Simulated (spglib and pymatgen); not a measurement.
## CaCeV$_{2}$O$_{8}$: one structure

An unreduced description of a crystal follows.

```
CELL_PARAMETERS angstrom
      1.84731    -5.66230    -1.21865
      1.73387     4.28986    -3.94336
      2.60793    -8.46174     8.06470
ATOMIC_POSITIONS crystal
  Ca 0.05299 0.95954 0.84374
  Ce 0.80299 0.20954 0.34374
  O  0.72020 0.81463 0.03162
  O  0.12353 0.70881 0.52247
  O  0.12353 0.35135 0.16501
  O  0.19790 0.66809 0.03162
  O  0.66118 0.53154 0.16501
  O  0.30372 0.24646 0.52247
  O  0.57366 0.91657 0.65586
  O  0.72020 0.43887 0.65586
  V  0.55299 0.45954 0.84374
  V  0.30299 0.70954 0.34374
```

Q: Determine the space group and list the independent atoms.

A: Tetragonal, point group -42m, Pearson symbol tI24; the primitive cell holds 12 atoms. Sites, in one of the equivalent choices of origin:

Space group I-4m2 (No. 119); a = b = 7.297 Å, c = 6.431 Å, α = β = γ = 90.00°

```
atom  site  symmetry       x       y       z
----  ----  --------  ------  ------  ------
Ca      2a      -4m2  0.0000  0.0000  0.0000
Ce      2d      -4m2  0.5000  0.0000  0.2500
V       2c      -4m2  0.0000  0.5000  0.2500
V       2b      -4m2  0.0000  0.0000  0.5000
O       8i       .m.  0.0000  0.3213  0.0705
O       8i       .m.  0.1879  0.0000  0.3328
```

Structure: Materials Project mp-1227255, relaxed with DFT. Analysis: spglib and pymatgen, 0.01 Å.
